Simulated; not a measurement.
Relaxation path of [1,3-disilacyclobutane]+ (multiplicity 4). Level of theory: PBE0/def2-TZVP, unrestricted.

```xyz
12

C      0.2472     0.3363     1.2585
Si     1.3718    -0.2397    -0.2271
C     -0.2286    -0.3876    -1.1999
Si    -1.3510     0.2766     0.2091
H      0.4852     1.3452     1.6164
H      0.2494    -0.2968     2.0931
H      2.2868     0.7309    -0.6966
H      2.0310    -1.5427     0.0592
H     -0.2855     0.1940    -2.1641
H     -0.5406    -1.4146    -1.5564
H     -1.9532     1.6236    -0.0689
H     -2.3127    -0.6251     0.6767
```
Charge +1, spin multiplicity 4.

Energy above the end point at the optimiser's evaluations (trial steps that it rejected included):

```tsv
evaluation	kcal/mol
1	92.23
2	68.09
4	41.21
5	27.85
6	18.26
8	8.24
9	6.40
11	4.48
12	3.44
13	2.62
15	1.78
16	1.54
17	1.08
19	0.37
20	0.12
22	0.01
23	0.01
24	0.00
26	0.00
27	0.00
```

Distances along the way (Å):

| evaluation | C3–Si4 |
|---|---|
| 1 | 1.92 |
| 6 | 2.72 |
| 11 | 3.35 |
| 16 | 2.98 |
| 21 | 3.19 |
| 27 | 3.21 |

Outcome: it rearranges (lost C3–Si4); minimum (C1). At this level the state lies 79.5 kcal/mol above the end found at multiplicity 2. <S²> = 3.76.
